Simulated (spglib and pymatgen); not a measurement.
**Tm3Al in P6₃/mmc**

Space group P6₃/mmc (No. 194); a = b = 6.6799 Å, c = 5.2487 Å, α = β = 90.00°, γ = 120.00°

```json
[
 {"atom": "Tm", "site": "6h", "symmetry": "mm2", "x": "0.1734", "y": "0.3469", "z": "0.2500"},
 {"atom": "Al", "site": "2d", "symmetry": "-6m2", "x": "0.6667", "y": "0.3333", "z": "0.2500"}
]
```

The cell is strained by -2 % along [001]; perpendicular directions and fractional coordinates are kept.

Question: Which space group has the crystal after this change?

Answer: Hexagonal, point group 6/mmm (order 24, from 24), Pearson symbol hP8. Sites in one of the equivalent settings:

Space group P6₃/mmc (No. 194); a = b = 6.680 Å, c = 5.144 Å, α = β = 90.00°, γ = 120.00°

| atom | site | symmetry | x | y | z |
|---|---|---|---|---|---|
| Tm | 6h | mm2 | 0.1734 | 0.3469 | 0.2500 |
| Al | 2d | -6m2 | 0.6667 | 0.3333 | 0.2500 |

Structure: Materials Project mp-1187635, relaxed with DFT. By spglib and pymatgen, symprec 0.01 Å.
